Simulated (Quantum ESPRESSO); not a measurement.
Field gradients of BaPb2C2(O3F)2 from a PBE PAW density (pw.x of a modified build of Quantum ESPRESSO, JTH datasets) with the all-electron reconstruction of Petrilli and co-workers, 22.5 Ha, k-mesh 5×5×5 through Γ:

```
CELL_PARAMETERS angstrom
      2.62438     1.51519     8.01714
     -2.62438     1.51519     8.01714
      0.00000    -3.03037     8.01714
ATOMIC_POSITIONS crystal
  Ba 0.00000 0.00000 0.00000
  Pb 0.21656 0.21656 0.21656
  Pb 0.78344 0.78344 0.78344
  C  0.42981 0.42981 0.42981
  C  0.57019 0.57019 0.57019
  O  0.28768 0.71651 0.28768
  O  0.71232 0.28349 0.71232
  O  0.28768 0.28768 0.71651
  O  0.71232 0.71232 0.28349
  O  0.71651 0.28768 0.28768
  O  0.28349 0.71232 0.71232
  F  0.30982 0.30982 0.30982
  F  0.69018 0.69018 0.69018
```
The geometry is a computed Materials Project entry, not a measured one. It is BaPb2C2(O3F)2 in R-3m; whether this form has been observed was not checked. Stability against distortions was not tested. Forces on the atoms reach 0.25 eV/Å at this level.

Vzz is the sum of three terms, each taken along its main axis: the smooth valence density, the ions (nucleus and frozen core) with the augmentation charges of all other spheres, and the all-electron minus smooth density in the atom's own sphere. The split hangs on the datasets.  Cores are frozen. Against all-electron runs on small test molecules, this scheme's |Vzz| missed by +9 % on C, −2 to +6 % on O, −6 to +4 % (−29 % in KF) on F. Ba, Pb had no test against all-electron runs. Spin–orbit coupling is left out, a limit on Ba, Pb.

| site | smooth valence density | ions and other spheres | own sphere | Vzz (a.u.) |
|---|---|---|---|---|
| Ba (atom 1) | -0.013 | 0.008 | ___ | ___ |
| Pb (atoms 2, 3) | 0.010 | -0.015 | ___ | ___ |
| C (atoms 4, 5) | 1.235 | -1.047 | ___ | ___ |
| O (atoms 6, 7, 8, 9, 10, 11) | -0.322 | 0.601 | ___ | ___ |
| F (atoms 12, 13) | 0.041 | 0.073 | ___ | ___ |

**Question.** Complete the blanks.

**Answer.** 
- Ba (atom 1), own sphere: -0.517
- Ba (atom 1), Vzz (a.u.): -0.522
- Pb (atoms 2, 3), own sphere: -1.632
- Pb (atoms 2, 3), Vzz (a.u.): -1.636
- C (atoms 4, 5), own sphere: 0.172
- C (atoms 4, 5), Vzz (a.u.): 0.361
- O (atoms 6, 7, 8, 9, 10, 11), own sphere: 0.832
- O (atoms 6, 7, 8, 9, 10, 11), Vzz (a.u.): 1.111
- F (atoms 12, 13), own sphere: 0.512
- F (atoms 12, 13), Vzz (a.u.): 0.626
